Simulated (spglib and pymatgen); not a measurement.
## Ho₂Sn₂O₇ in Fd-3m

Space group Fd-3m, origin choice 1 (No. 227); a = b = c = 10.368 Å, α = β = γ = 90.00°

```tsv
atom	site	symmetry	x	y	z
Ho	16d	.-3m	0.6250	0.6250	0.6250
Sn	16c	.-3m	0.1250	0.1250	0.1250
O	8b	-43m	0.5000	0.5000	0.5000
O	48f	2.mm	0.0000	0.0000	0.2139
```

Question: Decompose the zone-centre vibrations into irreducible representations and say which are IR or Raman active.

Answer: Point group m-3m, 22 atoms in the primitive cell, 66 modes. Γ = A1g + Eg + 2T1g + 4T2g + 3A2u + 3Eu + 8T1u + 4T2u. Acoustic: T1u. IR active: 7T1u. Raman active: A1g + Eg + 4T2g. Silent: 2T1g + 3A2u + 3Eu + 4T2u. (Labels as in phonopy's character tables, standard setting.)

Structure: Materials Project mp-3884, relaxed with DFT. By spglib and pymatgen, symprec 0.01 Å.
